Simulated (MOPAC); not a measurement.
Input file for MOPAC: PM7 on C2H6Ge (SMILES [CH3][Ge][CH3]), a point of a torsion scan.

```
PM7 1SCF PRECISE CHARGE=0 THREADS=1
C2H6Ge

C      1.51664084 1    -0.09328912 1     0.01642449 1
Ge     0.21906807 1     0.86368706 1    -1.22531271 1
C     -0.36346512 1    -0.81510794 1    -2.21105119 1
H      1.83025332 1    -1.06885545 1    -0.34926580 1
H      2.40597665 1     0.50588605 1     0.21044014 1
H      1.02388442 1    -0.24423183 1     0.97851258 1
H      0.47841470 1    -1.21660892 1    -2.77530993 1
H     -1.17746400 1    -0.63385315 1    -2.91191384 1
H     -0.68509259 1    -1.58475673 1    -1.51020404 1
```

The log:

```
*******************************************************************************
 **                                                                           **
 **                              MOPAC v23.2.5                                **
 **                                                                           **
 *******************************************************************************
 ** MOPAC's Digital Object Identifier: https://doi.org/10.5281/zenodo.6511958 **
 **                                                                           **
 ** Please cite the open-source release paper for use of this MOPAC version:  **
 ** J. E. Moussa and J. J. P. Stewart (2026)                                  **
 ** MOPAC: An open-source semiempirical molecular orbital program             **
 ** J. Open Source Softw., 11(119), 8025, https://doi.org/10.21105/joss.08025 **
 *******************************************************************************

                              PM7 CALCULATION RESULTS

 *******************************************************************************
 *  PM7        - The PM7 Hamiltonian to be used
 *
 *
 *
 *                 CHARGE ON SYSTEM = 0
 *
 *
 *
 *  PRECISE    - TIGHTER CRITERIA TO BE USED
 *  1SCF       - DO 1 SCF AND THEN STOP
 *  THREADS=1  - MULTI-THREADING NOT USED
 *  T=         - A TIME OF 172800.0 SECONDS REQUESTED
 *  DUMP=N     - RESTART FILE WRITTEN EVERY 7200.0 SECONDS REQUESTED
 *******************************************************************************
PM7 1SCF PRECISE CHARGE=0 THREADS=1
 C2H6Ge

   ATOM   CHEMICAL          X               Y               Z
  NUMBER   SYMBOL      (ANGSTROMS)     (ANGSTROMS)     (ANGSTROMS)

     1       C          1.51664084  *  -0.09328912  *   0.01642449  *
     2      Ge          0.21906807  *   0.86368706  *  -1.22531271  *
     3       C         -0.36346512  *  -0.81510794  *  -2.21105119  *
     4       H          1.83025332  *  -1.06885545  *  -0.34926580  *
     5       H          2.40597665  *   0.50588605  *   0.21044014  *
     6       H          1.02388442  *  -0.24423183  *   0.97851258  *
     7       H          0.47841470  *  -1.21660892  *  -2.77530993  *
     8       H         -1.17746400  *  -0.63385315  *  -2.91191384  *
     9       H         -0.68509259  *  -1.58475673  *  -1.51020404  *



          CARTESIAN COORDINATES

    NO.       ATOM           X           Y           Z

     1         C          1.5166     -0.0933      0.0164
     2        Ge          0.2191      0.8637     -1.2253
     3         C         -0.3635     -0.8151     -2.2111
     4         H          1.8303     -1.0689     -0.3493
     5         H          2.4060      0.5059      0.2104
     6         H          1.0239     -0.2442      0.9785
     7         H          0.4784     -1.2166     -2.7753
     8         H         -1.1775     -0.6339     -2.9119
     9         H         -0.6851     -1.5848     -1.5102

 General Reference for PM7:
 "Optimization of Parameters for Semiempirical Methods VI: More Modifications to the
 NDDO Approximations and Re-optimization of Parameters", J. J. P. Stewart, J. Mol. Mod., 1:32, 19 (2013)
 https://link.springer.com/article/10.1007/s00894-012-1667-x

           Empirical Formula: C2 H6 Ge  =     9 atoms



      MOLECULAR POINT GROUP   :   C1


      RHF CALCULATION, NO. OF DOUBLY OCCUPIED LEVELS = 9


 -------------------------------------------------------------------------------
 PM7 1SCF PRECISE CHARGE=0 THREADS=1
 C2H6Ge



     1SCF WAS SPECIFIED, SO BFGS WAS NOT USED
     SCF FIELD WAS ACHIEVED


                              PM7 CALCULATION
                                                       MOPAC v23.2.5 Linux




          FINAL HEAT OF FORMATION =         41.64286 KCAL/MOL =     174.23373 KJ/MOL


          COSMO AREA              =        113.52 SQUARE ANGSTROMS
          COSMO VOLUME            =        103.47 CUBIC ANGSTROMS

          IONIZATION POTENTIAL    =          8.269147 EV
          HOMO LUMO ENERGIES (EV) =         -8.269 -1.220
          NO. OF FILLED LEVELS    =          9
          MOLECULAR WEIGHT        =        102.6594         POINT GROUP:  C1

          MOLECULAR DIMENSIONS (Angstroms)

            Atom       Atom       Distance
            H     8    H     5     4.88765
            H     7    H     6     2.48705
           Ge     2    H     4     2.23874


          SCF CALCULATIONS        =          1





   ATOM   CHEMICAL          X               Y               Z
  NUMBER   SYMBOL      (ANGSTROMS)     (ANGSTROMS)     (ANGSTROMS)

     1       C          1.51664084  *  -0.09328912  *   0.01642449  *
     2      Ge          0.21906807  *   0.86368706  *  -1.22531271  *
     3       C         -0.36346512  *  -0.81510794  *  -2.21105119  *
     4       H          1.83025332  *  -1.06885545  *  -0.34926580  *
     5       H          2.40597665  *   0.50588605  *   0.21044014  *
     6       H          1.02388442  *  -0.24423183  *   0.97851258  *
     7       H          0.47841470  *  -1.21660892  *  -2.77530993  *
     8       H         -1.17746400  *  -0.63385315  *  -2.91191384  *
     9       H         -0.68509259  *  -1.58475673  *  -1.51020404  *

                             CARTESIAN COORDINATES

   1    C        1.516640840    -0.093289120     0.016424490
   2   Ge        0.219068070     0.863687060    -1.225312710
   3    C       -0.363465120    -0.815107940    -2.211051190
   4    H        1.830253320    -1.068855450    -0.349265800
   5    H        2.405976650     0.505886050     0.210440140
   6    H        1.023884420    -0.244231830     0.978512580
   7    H        0.478414700    -1.216608920    -2.775309930
   8    H       -1.177464000    -0.633853150    -2.911913840
   9    H       -0.685092590    -1.584756730    -1.510204040


           Empirical Formula: C2 H6 Ge  =     9 atoms



      MOLECULAR POINT GROUP   :   C1


                  EIGENVALUES
 -23.95813 -23.01417 -15.67179 -13.61749 -13.52838 -13.06837 -13.03546  -9.55421
  -8.26915  -1.21970   1.05734   1.88990   6.16126   6.21565   6.29189   6.33603
   7.61069   7.67585


              NET ATOMIC CHARGES AND DIPOLE CONTRIBUTIONS

  ATOM NO.   TYPE          CHARGE      No. of ELECS.   s-Pop       p-Pop
    1          C          -0.677533        4.6775     1.06446     3.61307
    2         Ge           0.432586        3.5674     1.74909     1.81832
    3          C          -0.675492        4.6755     1.06378     3.61171
    4          H           0.153466        0.8465     0.84653
    5          H           0.152726        0.8473     0.84727
    6          H           0.153440        0.8466     0.84656
    7          H           0.154553        0.8454     0.84545
    8          H           0.151454        0.8485     0.84855
    9          H           0.154800        0.8452     0.84520
 DIPOLE           X         Y         Z       TOTAL
 POINT-CHG.    -0.443     1.603    -0.109     1.667
 HYBRID         0.604    -2.222     0.251     2.317
 SUM            0.161    -0.619     0.142     0.655


          ATOMIC ORBITAL ELECTRON POPULATIONS

     Atom    s        px        py        pz
    1  C   1.06446   1.20126   1.19779   1.21402
    2 Ge   1.74909   0.38701   1.02438   0.40693
    3  C   1.06378   1.18121   1.23456   1.19594
    4  H   0.84653
    5  H   0.84727
    6  H   0.84656
    7  H   0.84545
    8  H   0.84855
    9  H   0.84520

 **********************
 *                    *
 * JOB ENDED NORMALLY *
 *                    *
 **********************




 == MOPAC DONE ==
```

The run finished.

Cost: very roughly 0.05 core-seconds.
